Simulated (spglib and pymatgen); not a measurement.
Space group Pbam (No. 55); a = 5.926 Å, b = 11.488 Å, c = 3.533 Å, α = 90.00°, β = 90.00°, γ = 90.00°

```csv
atom,site,symmetry,x,y,z
Er,4h,..m,0.1315,0.1488,0.5000
B,4g,..m,0.2909,0.3129,0.0000
B,4g,..m,0.3640,0.4694,0.0000
B,4g,..m,0.4779,0.1928,0.0000
B,4g,..m,0.3875,0.0471,0.0000
Rh,4h,..m,0.1425,0.4052,0.5000
```

The cell is strained by -2 % along [110]; perpendicular directions and fractional coordinates are kept.

**Question.** Which space group has the crystal after this change?

**Answer.** Monoclinic, point group 2/m (order 4, from 8), Pearson symbol mP24. Geometry alone; nothing is said of energy. Sites in one of the equivalent settings:

Space group P2/m (No. 10); a = 5.9008 Å, b = 3.5326 Å, c = 11.3070 Å, α = γ = 90.00°, β = 90.94°

| atom | site | symmetry | x | y | z |
|---|---|---|---|---|---|
| Er | 2n | m | 0.1315 | 0.5000 | 0.1488 |
| Er | 2n | m | 0.6315 | 0.5000 | 0.3512 |
| B | 2m | m | 0.7909 | 0.0000 | 0.1871 |
| B | 2m | m | 0.2909 | 0.0000 | 0.3129 |
| B | 2m | m | 0.8640 | 0.0000 | 0.0306 |
| B | 2m | m | 0.3640 | 0.0000 | 0.4694 |
| B | 2m | m | 0.0221 | 0.0000 | 0.6928 |
| B | 2m | m | 0.4779 | 0.0000 | 0.1928 |
| B | 2m | m | 0.1125 | 0.0000 | 0.5471 |
| B | 2m | m | 0.3875 | 0.0000 | 0.0471 |
| Rh | 2n | m | 0.6425 | 0.5000 | 0.0948 |
| Rh | 2n | m | 0.1425 | 0.5000 | 0.4052 |

The structure is the DFT-relaxed one (GGA, GGA+U or r2SCAN) of Materials Project entry mp-13342. Analysis: spglib and pymatgen, 0.01 Å.
